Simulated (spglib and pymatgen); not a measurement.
Consider the following.

```yaml
crystal:
  lattice:
    - [-3.93233, 3.93233, 3.52488]
    - [3.93233, -3.93233, 3.52488]
    - [3.93233, 3.93233, -3.52488]
  atoms:
    - { symbol: Na, position: [0.75000, 0.75000, 0.00000] }
    - { symbol: Na, position: [0.25000, 0.25000, 0.00000] }
    - { symbol: Tl, position: [0.25000, 0.75000, 0.50000] }
    - { symbol: Tl, position: [0.75000, 0.25000, 0.50000] }
    - { symbol: Se, position: [0.18662, 0.68662, 0.87324] }
    - { symbol: Se, position: [0.81338, 0.31338, 0.12676] }
    - { symbol: Se, position: [0.68662, 0.81338, 0.50000] }
    - { symbol: Se, position: [0.31338, 0.18662, 0.50000] }
```

Task: Reduce this cell to its standard setting and name the space group.

Result: Tetragonal, point group 4/mmm, Pearson symbol tI16; the primitive cell holds 8 atoms. Sites, in one of the equivalent choices of origin:

Space group I4/mcm (No. 140); a = 7.865 Å, b = 7.865 Å, c = 7.050 Å, α = 90.00°, β = 90.00°, γ = 90.00°

| atom | site | symmetry | x | y | z |
|---|---|---|---|---|---|
| Na | 4a | 422 | 0.0000 | 0.0000 | 0.2500 |
| Tl | 4b | -42m | 0.0000 | 0.5000 | 0.2500 |
| Se | 8h | m.2m | 0.1866 | 0.3134 | 0.0000 |

Coordinates from mp-1209957 of the Materials Project (computed, not measured). Worked out with spglib and pymatgen to 0.01 Å.
